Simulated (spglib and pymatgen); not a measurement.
```
CELL_PARAMETERS angstrom
      4.27789     0.00000     0.00000
      0.00000     5.37824     0.00000
      0.00000     0.00000     4.37877
ATOMIC_POSITIONS crystal
  Ti 0.50000 0.50000 0.66042
  Ti 0.00000 0.00000 0.33958
  Cu 0.00000 0.74687 0.83260
  Cu 0.00000 0.25313 0.83260
  Cu 0.50000 0.75313 0.16740
  Cu 0.50000 0.24687 0.16740
  Cu 0.50000 0.00000 0.68183
  Cu 0.00000 0.50000 0.31817
```

Compute the reciprocal basis b1, b2, b3 (a_i·b_j = 2π δ_ij).

rows in 1/Å:
```
1.4688  0.0000  0.0000
0.0000  1.1683  0.0000
0.0000  0.0000  1.4349
```

Zone volume 2.462 Å⁻³.

How many irreducible k-points remain of a Γ-centred 10×8×10 mesh, with time reversal?

180 of 800.

The structure is the DFT-relaxed one (GGA, GGA+U or r2SCAN) of Materials Project entry mp-12546. Worked out with spglib and pymatgen to 0.01 Å.
